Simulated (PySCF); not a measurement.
Gas-phase reaction: 2 Si(OH)4 = 2 SiH2 + 2 H2O + 3 O2

Energies from PySCF (xtb for GFN2), thermal terms from the rigid-rotor harmonic-oscillator model, ideal gas at 1 bar. † marks an energy on the PBE0/def2-TZVP geometry and frequencies; other levels use their own. CCSD(T) freezes the core. 6-31G* has spherical d functions here. Open shells (unrestricted): O2 (multiplicity 3); the rest are closed-shell singlets. GFN2 has no spin-polarisation term. B3LYP is the form with VWN-RPA correlation. CCSD(T) isn't extrapolated to the basis-set limit; its ΔH°(298 K) is 2412.3 kJ in def2-SVP and 2669.9 kJ in def2-TZVPP. The harmonic model lacks anharmonicity and excited electronic states, which grow with temperature; levels with a mode under 35 cm⁻¹ are left out. Internal rotation in Si(OH)4 is treated as a harmonic vibration of one conformer, which makes the entropy rough.

ΔH° and ΔS° at 298 K: B3LYP/6-31G* 2376 kJ, 753 J/K; CCSD(T)/def2-SVP† 2412 kJ, 749 J/K; GFN2-xTB 3218 kJ, 739 J/K; HF/6-31G* 2312 kJ, 757 J/K; M06-2X/def2-TZVP† 2750 kJ, 749 J/K.

Problem. With the heat capacities included, give log10 K (1 bar) at 500, 1400, 1800, 2000, 2500 K from B3LYP/6-31G*, CCSD(T)/def2-SVP†, GFN2-xTB, HF/6-31G*, M06-2X/def2-TZVP†.

Solution. 
| T (K) | B3LYP/6-31G* | CCSD(T)/def2-SVP† | GFN2-xTB | HF/6-31G* | M06-2X/def2-TZVP† |
|---|---|---|---|---|---|
| 500 | -209.0 | -213.0 | -297.7 | -202.1 | -248.3 |
| 1400 | -50.9 | -52.5 | -83.1 | -48.2 | -65.1 |
| 1800 | -31.7 | -33.0 | -57.0 | -29.6 | -42.8 |
| 2000 | -25.1 | -26.3 | -47.9 | -23.1 | -35.1 |
| 2500 | -13.2 | -14.2 | -31.6 | -11.6 | -21.3 |
